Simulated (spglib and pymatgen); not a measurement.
Simulated powder pattern, Cu Kα1, λ = 1.54056 Å (kinematic, ideal powder, no thermal factors, no anomalous dispersion; the 14 strongest lines at most, above 1 %, up to 2θ = 90°):

```tsv
2θ (°)	I/Imax (%)
13.98	81
15.77	84
19.22	49
19.89	59
21.79	44
22.15	71
22.99	72
24.18	47
24.33	45
25.55	39
25.72	64
26.04	100
27.35	59
30.81	76
```

### Question
To which candidate does the pattern belong?
A) CsMoPO6, Fddd, origin choice 1 (No. 70), a = 11.1982 Å, b = 12.9852 Å, c = 16.3534 Å, α = β = γ = 90.00°
B) CsTb(PO3)4, P2₁ (No. 4), a = 7.1106 Å, b = 9.1729 Å, c = 8.8094 Å, α = γ = 90.00°, β = 99.98°
C) CsPr(PO3)4, P2₁ (No. 4), a = 7.1736 Å, b = 9.2268 Å, c = 8.8178 Å, α = γ = 90.00°, β = 99.46°
D) CsP2H5O8, P-1 (No. 2), a = 6.9916 Å, b = 8.0079 Å, c = 8.1843 Å, α = 76.17°, β = 69.49°, γ = 86.99°

### Answer
C, CsPr(PO3)4, P2₁ (No. 4), a = 7.1736 Å, b = 9.2268 Å, c = 8.8178 Å, α = γ = 90.00°, β = 99.46°

Other candidates: CsMoPO6, DFT-relaxed, Materials Project mp-18527; CsP2H5O8, DFT-relaxed, Materials Project mp-1198194; CsTb(PO3)4, DFT-relaxed, Materials Project mp-17128.

Coordinates from mp-17770 of the Materials Project (computed, not measured). Analysis: spglib and pymatgen, 0.01 Å.
